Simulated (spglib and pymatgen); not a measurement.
```cif
data_Cu4O10Pr4
_chemical_formula_sum 'Pr4 Cu4 O10'
_space_group_name_H-M_alt 'Pbam'
_space_group_IT_number 55
_space_group_name_Hall '-P 2 2ab'
_cell_length_a 5.57268
_cell_length_b 10.34921
_cell_length_c 3.88698
_cell_angle_alpha 90.000
_cell_angle_beta 90.000
_cell_angle_gamma 90.000
loop_
_space_group_symop_operation_xyz
  'x, y, z'
  '-x, -y, -z'
  '-x, -y, z'
  'x, y, -z'
  'x+1/2, -y+1/2, -z'
  '-x+1/2, y+1/2, z'
  '-x+1/2, y+1/2, -z'
  'x+1/2, -y+1/2, z'
loop_
_atom_site_label
_atom_site_type_symbol
_atom_site_symmetry_multiplicity
_atom_site_Wyckoff_symbol
_atom_site_fract_x
_atom_site_fract_y
_atom_site_fract_z
_atom_site_occupancy
Pr1 Pr 4 h 0.32165 0.35847 0.50000 1
Cu1 Cu 4 g 0.29880 0.10136 0.00000 1
O1 O 4 h 0.27415 0.10398 0.50000 1
O2 O 4 g 0.08058 0.29120 0.00000 1
O3 O 2 a 0.00000 0.00000 0.00000 1
```

**Question.** Treat the ions as point charges Pr +3, Cu +2, O -2: what are the Madelung potentials and the lattice sum per formula unit?

**Answer.** Ewald energy -242.20 eV per Pr2Cu2O5 (-23369 kJ/mol). Potentials: Pr (4h) -28.01 V, Cu (4g) -26.34 V, O (4h) 21.36 V, O (4g) 20.70 V, O (2a) 21.37 V (zero of potential: the cell average). This is the point-charge term alone, without repulsion, polarisation or covalency.

Structure: Materials Project mp-1188871, relaxed with DFT. (spglib and pymatgen; tolerance 0.01 Å.)
